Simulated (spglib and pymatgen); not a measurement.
Data:

```cif
data_Ga18Rh6Sm4
_chemical_formula_sum 'Sm4 Ga18 Rh6'
_space_group_name_H-M_alt 'P 1'
_space_group_IT_number 1
_cell_length_a 7.51700
_cell_length_b 7.51700
_cell_length_c 9.55296
_cell_angle_alpha 90.000
_cell_angle_beta 90.000
_cell_angle_gamma 60.358
loop_
_space_group_symop_operation_xyz
  'x, y, z'
loop_
_atom_site_label
_atom_site_type_symbol
_atom_site_fract_x
_atom_site_fract_y
_atom_site_fract_z
_atom_site_occupancy
Sm1 Sm 0.33068 0.99770 0.25000 1
Sm2 Sm 0.66932 0.00230 0.75000 1
Sm3 Sm 0.99770 0.33068 0.75000 1
Sm4 Sm 0.00230 0.66932 0.25000 1
Ga1 Ga 0.87044 0.12956 0.25000 1
Ga2 Ga 0.12956 0.87044 0.75000 1
Ga3 Ga 0.66525 0.00349 0.07671 1
Ga4 Ga 0.33475 0.99651 0.92329 1
Ga5 Ga 0.33475 0.99651 0.57671 1
Ga6 Ga 0.66525 0.00349 0.42329 1
Ga7 Ga 0.00349 0.66525 0.92329 1
Ga8 Ga 0.99651 0.33475 0.07671 1
Ga9 Ga 0.99651 0.33475 0.42329 1
Ga10 Ga 0.00349 0.66525 0.57671 1
Ga11 Ga 0.66457 0.33543 0.56164 1
Ga12 Ga 0.33543 0.66457 0.43836 1
Ga13 Ga 0.33543 0.66457 0.06164 1
Ga14 Ga 0.66457 0.33543 0.93836 1
Ga15 Ga 0.45579 0.33819 0.25000 1
Ga16 Ga 0.54421 0.66181 0.75000 1
Ga17 Ga 0.33819 0.45579 0.75000 1
Ga18 Ga 0.66181 0.54421 0.25000 1
Rh1 Rh 0.67107 0.67107 0.00000 1
Rh2 Rh 0.32893 0.32893 0.00000 1
Rh3 Rh 0.32893 0.32893 0.50000 1
Rh4 Rh 0.67107 0.67107 0.50000 1
Rh5 Rh 0.00000 0.00000 0.00000 1
Rh6 Rh 0.00000 0.00000 0.50000 1
```

Question: Determine the space group and list the independent atoms.

Answer: Orthorhombic, point group mmm, Pearson symbol oS56; the primitive cell holds 28 atoms. Sites, in one of the equivalent choices of origin:

Space group Cmcm (No. 63); a = 12.9963 Å, b = 7.5576 Å, c = 9.5530 Å, α = β = γ = 90.00°

```json
[
 {"atom": "Sm", "site": "8g", "symmetry": "..m", "x": "0.3358", "y": "0.3335", "z": "0.2500"},
 {"atom": "Ga", "site": "4c", "symmetry": "m2m", "x": "0.0000", "y": "0.1296", "z": "0.2500"},
 {"atom": "Ga", "site": "16h", "symmetry": "1", "x": "0.1656", "y": "0.1691", "z": "0.0767"},
 {"atom": "Ga", "site": "8f", "symmetry": "m..", "x": "0.0000", "y": "0.6646", "z": "0.0616"},
 {"atom": "Ga", "site": "8g", "symmetry": "..m", "x": "0.1030", "y": "0.4412", "z": "0.2500"},
 {"atom": "Rh", "site": "8e", "symmetry": "2..", "x": "0.3289", "y": "0.0000", "z": "0.0000"},
 {"atom": "Rh", "site": "4a", "symmetry": "2/m..", "x": "0.0000", "y": "0.0000", "z": "0.0000"}
]
```

Coordinates from mp-1208948 of the Materials Project (computed, not measured). Worked out with spglib and pymatgen to 0.01 Å.
